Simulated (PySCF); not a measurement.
Gas-phase reaction: H₃SiNH₂ + SiH₂ = NH + Si₂H₆

Computed with PySCF and rigid-rotor harmonic-oscillator thermochemistry at 1 bar. † marks an energy on the PBE0/def2-TZVP geometry and frequencies; other levels use their own. MP2 freezes the core. Open shells (unrestricted): NH (multiplicity 3); the rest are closed-shell singlets. H₃SiNH₂: computed as isolated molecules; such fragments, hydroxides, amides, oligomers or adducts are transient or little studied in the gas. MP2 isn't extrapolated to the basis-set limit.

ωB97X-V/def2-TZVP† gives ΔH°(298 K) = 194 kJ.

**Question.** What do PBE/def2-SVP, MP2/def2-SVP†, r2SCAN/def2-TZVP† give?

**Answer.** PBE/def2-SVP: 197 kJ; MP2/def2-SVP†: 189 kJ; r2SCAN/def2-TZVP†: 171 kJ. For scale, ΔH°(298 K) is 194 kJ at this level, 216 kJ at ωB97M-V/def2-TZVP†, and runs from 37 to 261 kJ over the 19 levels computed.
